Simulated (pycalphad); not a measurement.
All values are pycalphad results on the COST 507 light-alloy database (1999) (1 atm), not direct measurements. The database dates from 1999; later assessments differ in places, in temperatures and in the compounds included. Phase fractions are per mole of atoms.

**Question.** Give the equilibrium state of Zn-71.3Cr (at.%) at 1110 K.

**Answer.** bcc, fraction 0.701, with >99.99 Cr at.%; liquid, fraction 0.299, with 3.9 Cr at.%.

**Question.** Give the equilibrium state of Zn-71.3Cr (at.%) at 430 K.

**Answer.** bcc, fraction 0.691, with >99.99 Cr at.%; CRZN13, fraction 0.309, with 7.1 Cr at.%.

Database names, with the compositions (at.%) that they take in these runs: CRZN13: Zn 93 Cr 7.
